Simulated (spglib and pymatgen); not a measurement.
Space group Immm (No. 71); a = 9.4262 Å, b = 9.7879 Å, c = 10.0275 Å, α = β = γ = 90.00°

```tsv
atom	site	symmetry	x	y	z
Sm	8l	m..	0.0000	0.3040	0.2625
Sm	8n	..m	0.2188	0.1801	0.0000
Sm	8m	.m.	0.1869	0.0000	0.3255
Ga	2b	mmm	0.5000	0.0000	0.0000
Ga	2d	mmm	0.0000	0.5000	0.0000
Co	4i	mm2	0.0000	0.0000	0.1132
Co	4h	m2m	0.0000	0.1654	0.5000
```

Question: Do the factor-group analysis of the Γ-point phonons.

Answer: Point group mmm, 18 atoms in the primitive cell, 54 modes. Γ = 8Ag + 5B1g + 5B2g + 6B3g + 3Au + 9B1u + 9B2u + 9B3u. Acoustic: B1u + B2u + B3u. IR active: 8B1u + 8B2u + 8B3u. Raman active: 8Ag + 5B1g + 5B2g + 6B3g. Silent: 3Au. (Labels as in phonopy's character tables, standard setting.)

Question: State what symmetry allows for the dielectric, piezoelectric and elastic tensors.

Answer: 
- Point group: mmm
- Centre of inversion: yes
- Chiral (Sohncke) group: no
- Spontaneous polarisation: forbidden
- Dielectric tensor: 3 independent; non-zero ε11, ε22, ε33
- Piezoelectric tensor: all zero
- Elastic tensor: 9 independent; non-zero C11, C12, C13, C22, C23, C33, C44, C55, C66

(Cartesian frame: a along x, b in the xy plane; Voigt indices.)

The structure is the DFT-relaxed one (GGA, GGA+U or r2SCAN) of Materials Project entry mp-1005689. Worked out with spglib and pymatgen to 0.01 Å.
